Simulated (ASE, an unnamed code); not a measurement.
SnO2 (rutile type), cell Sn24O48, begun in the crystal structure [in the CHGNet run: it stayed crystalline; mean temperature 301 K (target 300 K); density 6.56 g/cm³, volume +7 % from the start crystal's], 300 K. 6 frames were taken from MD with the machine-learned potential CHGNet 0.3.0 run with ASE and computed both with the unnamed code with PBE and with the machine-learned potential CHGNet 0.3.0.

plane-wave cutoff: 420 eV
k-points: Γ only
Fermi-Dirac width: 0.026 eV
spin: not polarised; no spin-orbit coupling

The cell was prepared with CHGNet: settle: 800 steps of 1.5 fs, 300 K, Langevin with a Berendsen-type barostat every 10 steps; hold: 300 steps, 300 K, NVT (Langevin) at the mean cell. A crystal that survives a few picoseconds in a small periodic cell needn't be the stable phase at this temperature. Nuclei are classical, so zero-point motion is missing. On the run's last frame a denser k-mesh moved the forces by 0.013 eV/Å rms, the static pressure by 0.34 GPa and the free energy by -18 meV/atom, which is about how far such values are converged.

Problem. Is the potential accurate for this state? Give its errors.

Solution. 
The rms force component in DFT is 0.75 eV/Å and the rms force difference, CHGNet less DFT comes out as 0.211 eV/Å. The relative force difference comes out as 28 % and the slope of CHGNet against DFT forces comes out as 0.73. The rms difference of relative energies is 0.9 meV/atom. The spread of DFT energies over the frames comes out as 2.7 meV/atom. The static pressure, CHGNet less DFT is +0.93 GPa and the force difference by element is O 0.187, Sn 0.254 eV/Å.
Forces are off by 28 % of their rms size. The potential was trained on another code's PBE and PBE+U relaxation paths of database crystals (MPtrj), so part of the difference is that of settings: a denser k-mesh moves the DFT forces of one frame by 0.013 eV/Å rms and its pressure by 0.34 GPa.
